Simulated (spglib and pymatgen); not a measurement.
Space group Pnma (No. 62); a = 8.054 Å, b = 5.570 Å, c = 6.907 Å, α = β = γ = 90.00°

```csv
atom,site,symmetry,x,y,z
Pb,4c,.m.,0.1835,0.2500,0.1416
S,4c,.m.,0.0349,0.2500,0.6488
O,8d,1,0.0623,0.0303,0.7842
O,4c,.m.,0.1878,0.2500,0.5160
```

Question: Which lines does a powder of this crystal give with Cu Kα radiation (λ = 1.54184 Å)?

Answer: Simulated powder pattern, Cu Kα, λ = 1.54184 Å (kinematic, ideal powder, no thermal factors, no anomalous dispersion; the 30 strongest lines at most, above 1 %, up to 2θ = 90°):

| 2θ (°) | I/Imax (%) | hkl |
|---|---|---|
| 20.48 | 86 | (011) |
| 22.07 | 21 | (200) |
| 23.30 | 81 | (111) |
| 25.61 | 22 | (201) |
| 27.33 | 100 | (210) |
| 28.11 | 97 | (102) |
| 30.29 | 83 | (211) |
| 32.14 | 49 | (020) |
| 32.47 | 47 | (112) |
| 35.89 | 21 | (301) |
| 39.33 | 23 | (220) |
| 41.53 | 32 | (221) |
| 43.22 | 69 | (122) |
| 44.02 | 52 | (113) |
| 45.80 | 44 | (312) |
| 47.01 | 29 | (401) |
| 48.05 | 24 | (410) |
| 48.93 | 20 | (321) |
| 50.93 | 12 | (031) |
| 52.35 | 21 | (303) |
| 54.41 | 12 | (230) |
| 56.15 | 12 | (231) |
| 58.08 | 17 | (421) |
| 60.68 | 13 | (214) |
| 62.77 | 27 | (323) |
| 63.38 | 14 | (024) |
| 65.63 | 15 | (133) |
| 66.18 | 19 | (512) |
| 67.01 | 14 | (332) |
| 74.39 | 13 | (142) |

The structure is the DFT-relaxed one (GGA, GGA+U or r2SCAN) of Materials Project entry mp-20507. By spglib and pymatgen, symprec 0.01 Å.
